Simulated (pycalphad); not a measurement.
Computed with pycalphad from the COST 507 light-alloy database (1999), at 1 atm. These are 1990s assessments: newer ones move some temperatures and phases. Diffusion is slow at the low end, where real alloys seldom reach equilibrium.

Molar enthalpy of Mg-2.037Li-0.5364Al (wt.%) in equilibrium (SER reference):

```tsv
T (°C)	H (kJ/mol)	phases
777	29.59	LIQUID
727	27.89	LIQUID
677	26.19	LIQUID
652	25.35	LIQUID
627	18.66	HCP_A3 + LIQUID
602	15.81	HCP_A3
577	15.03	HCP_A3
527	13.49	HCP_A3
477	11.98	HCP_A3
427	10.51	HCP_A3
377	9.06	HCP_A3
327	7.63	HCP_A3
277	6.23	HCP_A3
227	4.84	HCP_A3 + ALLI
177	3.36	HCP_A3 + ALLI
127	1.99	HCP_A3 + ALLI
77	0.68	HCP_A3 + ALLI
```

Cooling from 652 °C to 602 °C, across the freezing range, releases 9.5 kJ/mol, or 412 J/g. The slope is 34 J/(mol K) in the liquid and 31 J/(mol K) just below the solidus, where it includes any heat of precipitation. Liquidus 633 °C, solidus 621 °C. Changes were sought between steps of 25 K, so a narrower field can be missed.

Database names, with the compositions (at.%) that they take in these runs: ALLI: Li 50 Al 48 Mg 2. HCP_A3 is hcp.
